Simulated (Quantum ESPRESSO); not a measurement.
# Band energies of LiTl2GaF6

```
LiTl2GaF6
1.0
    0.00000     4.18525     4.18525
    4.18525     0.00000     4.18525
    4.18525     4.18525     0.00000
Li F Ga Tl
1 6 1 2
Direct
  0.00000   0.00000   0.00000
  0.26714   0.73286   0.73286
  0.73286   0.26714   0.26714
  0.73286   0.26714   0.73286
  0.26714   0.73286   0.26714
  0.73286   0.73286   0.26714
  0.26714   0.26714   0.73286
  0.50000   0.50000   0.50000
  0.25000   0.25000   0.25000
  0.75000   0.75000   0.75000
```

LDA (Quantum ESPRESSO, PseudoDojo norm-conserving, 84 Ry, no spin-orbit coupling); path ΓXWKΓLUWLK,UX; energies in eV from the valence-band maximum.

| k (1/Å) | point | band 38 | band 39 | band 40 | band 41 | band 42 | band 43 | band 44 | band 45 |
|---|---|---|---|---|---|---|---|---|---|
| 0.00 | Γ | -2.04 | -1.57 | -1.48 | -1.48 | -1.48 | 5.53 | 6.92 | 6.92 |
| 0.19 |  | -1.63 | -1.52 | -1.52 | -1.47 | -1.28 | 5.52 | 6.63 | 6.63 |
| 0.38 |  | -1.66 | -1.66 | -1.46 | -0.94 | -0.71 | 5.26 | 6.11 | 6.11 |
| 0.75 | X | -1.90 | -1.90 | -1.45 | -0.04 | 0.00 | 4.14 | 5.58 | 5.58 |
| 0.75 | W | -1.93 | -1.64 | -1.64 | -0.02 | -0.02 | 4.51 | 5.04 | 6.57 |
| 1.02 | K | -1.87 | -1.77 | -1.54 | -0.07 | -0.03 | 4.42 | 5.41 | 5.85 |
| 1.22 |  | -1.75 | -1.65 | -1.62 | -0.32 | -0.20 | 4.87 | 5.53 | 6.37 |
| 1.41 |  | -1.60 | -1.60 | -1.55 | -0.89 | -0.64 | 5.33 | 6.01 | 6.35 |
| 1.81 | Γ | -2.04 | -1.57 | -1.48 | -1.48 | -1.48 | 5.53 | 6.92 | 6.92 |
| 1.97 |  | -1.72 | -1.50 | -1.50 | -1.49 | -1.34 | 5.52 | 6.64 | 6.87 |
| 2.30 |  | -1.60 | -1.60 | -1.60 | -0.68 | -0.42 | 5.17 | 5.85 | 6.78 |
| 2.46 | L | -1.64 | -1.62 | -1.62 | -0.46 | -0.26 | 5.03 | 5.72 | 6.89 |
| 2.92 | U | -1.87 | -1.77 | -1.54 | -0.07 | -0.03 | 4.42 | 5.41 | 5.85 |
| 2.92 | W | -1.93 | -1.64 | -1.64 | -0.02 | -0.02 | 4.51 | 5.04 | 6.57 |
| 3.19 |  | -1.77 | -1.64 | -1.63 | -0.24 | -0.15 | 4.81 | 5.40 | 6.45 |
| 3.32 |  | -1.67 | -1.64 | -1.62 | -0.40 | -0.22 | 4.98 | 5.64 | 6.59 |
| 3.45 | L | -1.64 | -1.62 | -1.62 | -0.46 | -0.26 | 5.03 | 5.72 | 6.89 |
| 3.57 |  | -1.65 | -1.64 | -1.62 | -0.41 | -0.23 | 4.99 | 5.66 | 6.59 |
| 3.68 |  | -1.73 | -1.68 | -1.60 | -0.29 | -0.17 | 4.85 | 5.52 | 6.28 |
| 3.91 | K | -1.87 | -1.77 | -1.54 | -0.07 | -0.03 | 4.42 | 5.41 | 5.85 |
| 3.91 | U | -1.87 | -1.77 | -1.54 | -0.07 | -0.03 | 4.42 | 5.41 | 5.85 |
| 4.18 | X | -1.90 | -1.90 | -1.45 | -0.04 | 0.00 | 4.14 | 5.58 | 5.58 |

The LDA gap is direct, 4.14 eV at X.

Spin-orbit coupling is left out; with 6p states at a band edge it can lower the gap by many tenths of an eV, most of a small gap.

Geometry of the Materials Project entry, not relaxed at this level.

The structure is a Materials Project entry; no match was found in the copy of COD used, and its stability was not checked.
